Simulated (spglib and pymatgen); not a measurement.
The cell below is in an arbitrary setting: basis, origin, orientation and order of atoms are not standard.

```yaml
crystal:
  lattice:
    - [0.00000, 4.24627, 0.00000]
    - [4.24627, 4.24627, 0.00000]
    - [0.00000, -4.24627, -11.04321]
  atoms:
    - { symbol: Er, position: [0.92846, 0.58477, 0.88509] }
    - { symbol: Er, position: [0.53674, 0.58477, 0.49337] }
    - { symbol: Fe, position: [0.23260, 0.58477, 0.18923] }
    - { symbol: Ga, position: [0.61755, 0.58477, 0.07418] }
    - { symbol: Ga, position: [0.84765, 0.58477, 0.30428] }
    - { symbol: Ga, position: [0.84765, 0.08477, 0.30428] }
    - { symbol: Ga, position: [0.93166, 0.08477, 0.88829] }
    - { symbol: Ga, position: [0.23260, 0.58477, 0.68923] }
    - { symbol: Ga, position: [0.53354, 0.08477, 0.49017] }
    - { symbol: Ga, position: [0.23260, 0.08477, 0.68923] }
    - { symbol: Ga, position: [0.61755, 0.08477, 0.07418] }
```

Question: Reduce this cell to its standard setting and name the space group.

Answer: Tetragonal, point group 4/mmm, Pearson symbol tP11; the primitive cell holds 11 atoms. Sites, in one of the equivalent choices of origin:

Space group P4/mmm (No. 123); a = b = 4.246 Å, c = 11.043 Å, α = β = γ = 90.00°

| atom | site | symmetry | x | y | z |
|---|---|---|---|---|---|
| Er | 2g | 4mm | 0.0000 | 0.0000 | 0.3041 |
| Ga | 4i | 2mm. | 0.0000 | 0.5000 | 0.1150 |
| Ga | 2e | mmm. | 0.0000 | 0.5000 | 0.5000 |
| Ga | 2h | 4mm | 0.5000 | 0.5000 | 0.3009 |
| Fe | 1a | 4/mmm | 0.0000 | 0.0000 | 0.0000 |

Structure: Materials Project mp-1095585, relaxed with DFT. Worked out with spglib and pymatgen to 0.01 Å.
